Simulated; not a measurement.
DFT, PBE, plane waves, the program's default PAW files: FePO4 (from the phase in space group 63, mp-25303) (O8P2Fe2), 12 atoms, spin-polarised from a ferromagnetic start (4 μB on Fe). Basis and mesh were picked for this test and aren't claimed converged.

- cell: 4.76, 4.76, 6.45 Å; 90, 90, 112.7°
- task: single point
- k mesh: 4×4×4
- hamiltonian.xc: pbe
- kind of files: paw
- scf.occupations.method: fermi_dirac
- scf.occupations.width: 0.05 eV
- output.forces: true
- magnetization.spin_polarized: true
- binding of workers (--pin): off
- k-point pools (--kpoint-pools): 1
- memory maximum (--max-ram): 8GiB
- accuracy: medium (default)
- basis.precision: auto (default)
- basis.xc_grid: 2 (default)
- scf.mixing.algorithm: auto (default)
- scf.mixing.preconditioner: auto (default)
- scf.convergence.dr2_threshold: 1e-07 (default)
- scf.lower_state_search: light (default)
- k-points after symmetry (for each spin): 21
- bands at the start: 61
- electrons: 90
- plane waves at Γ: 2637
- cutoff (eV): 420
- FFT grid: 32×32×45
- symmetry operations: 8

One run each.

All on 4 threads. Base settings, kept where nothing else is said: scf.eigensolver.kind = auto (default), scf.eigensolver.mixed_precision = false (default), scf.eigensolver.cushion = auto (default), scf.eigensolver.full_accuracy = false (default), scf.algorithm = auto (default) (scf.eigensolver.max_subspace_factor, scf.eigensolver.real_solve not set). The settings tried:
- scf.eigensolver.kind = davidson
- scf.algorithm = density_mixing
- scf.eigensolver.kind = davidson, scf.eigensolver.mixed_precision = true
- scf.eigensolver.kind = davidson, scf.eigensolver.cushion = true
- the base settings
- scf.eigensolver.kind = davidson, scf.eigensolver.max_subspace_factor = 6
- scf.eigensolver.full_accuracy = true
- scf.algorithm = direct_min
- scf.eigensolver.mixed_precision = true
- scf.eigensolver.kind = davidson, scf.eigensolver.max_subspace_factor = 2
- scf.eigensolver.real_solve = false

Question: Which settings need the fewest applications of H to a band, which the most, and do any fail to converge?

Answer: Fewest applications of H to a band, with those close behind: scf.eigensolver.real_solve = false (76463); the base settings (76829); scf.algorithm = density_mixing (76829). Most among those that reach the base run's result: scf.algorithm = direct_min (226989); scf.eigensolver.full_accuracy = true (216313). All converged.

| setting | applications of H to a band | SCF iterations (all cycles of the run, searches included) | end |
|---|---|---|---|
| scf.eigensolver.real_solve = false | 76463 | 15 | converged |
| the base settings | 76829 | 15 | converged |
| scf.algorithm = density_mixing | 76829 | 15 | converged |
| scf.eigensolver.kind = davidson | 103966 | 15 | converged |
| scf.eigensolver.kind = davidson, scf.eigensolver.max_subspace_factor = 6 | 103966 | 15 | converged |
| scf.eigensolver.kind = davidson, scf.eigensolver.max_subspace_factor = 2 | 107348 | 15 | converged |
| scf.eigensolver.kind = davidson, scf.eigensolver.cushion = true | 109540 | 15 | converged |
| scf.eigensolver.kind = davidson, scf.eigensolver.mixed_precision = true | 129158 | 15 | converged |
| scf.eigensolver.mixed_precision = true | 129158 | 15 | converged |
| scf.eigensolver.full_accuracy = true | 216313 | 15 | converged |
| scf.algorithm = direct_min | 226989 | 12 | converged |

An iteration's cost differs between solvers, so these counts don't give the time.

Keys are those of the program.
